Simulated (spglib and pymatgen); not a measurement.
YCl: a form to analyse

A powder of YCl is trigonal.

Simulated powder pattern, Ag Kα, λ = 0.560885 Å (kinematic, ideal powder, no thermal factors, no anomalous dispersion; the 18 strongest lines at most, above 1 %, up to 2θ = 30°):

```
2θ (°)  I/Imax (%)
------  ----------
3.43            49
6.86            20
10.17           60
11.45          100
12.75           54
13.74           13
15.16           21
16.05           17
17.21           40
17.92          9.7
20.03          9.9
20.72           18
20.90           11
21.48           12
22.09           20
27.02           14
27.06           16
27.65           11
```

Problem. Assign Miller indices and find the cell.

Solution. Centring R, a = b = 3.748 Å, c = 28.137 Å, α = β = 90.00°, γ = 120.00°. Lines: 3.43° (0003), 6.86° (0006), 10.17° (0 1 -1 2), 11.45° (0 1 -1 5), 12.75° (1 0 -1 7), 13.74° (0 0 0 12), 15.16° (1 0 -1 10), 16.05° (0 1 -1 11), 17.21° (1 1 -2 0), 17.92° (1 0 -1 13), 20.03° (2 0 -2 2), 20.72° (2 0 -2 5), 20.90° (1 0 -1 16), 21.48° (0 2 -2 7), 22.09° (1 1 -2 12), 27.02° (1 1 -2 18), 27.06° (1 2 -3 5), 27.65° (2 1 -3 7). The structure behind the pattern has space group R-3m, hexagonal axes (No. 166); the lines alone need not fix it.

The structure is the DFT-relaxed one (GGA, GGA+U or r2SCAN) of Materials Project entry mp-540884. Worked out with spglib and pymatgen to 0.01 Å.
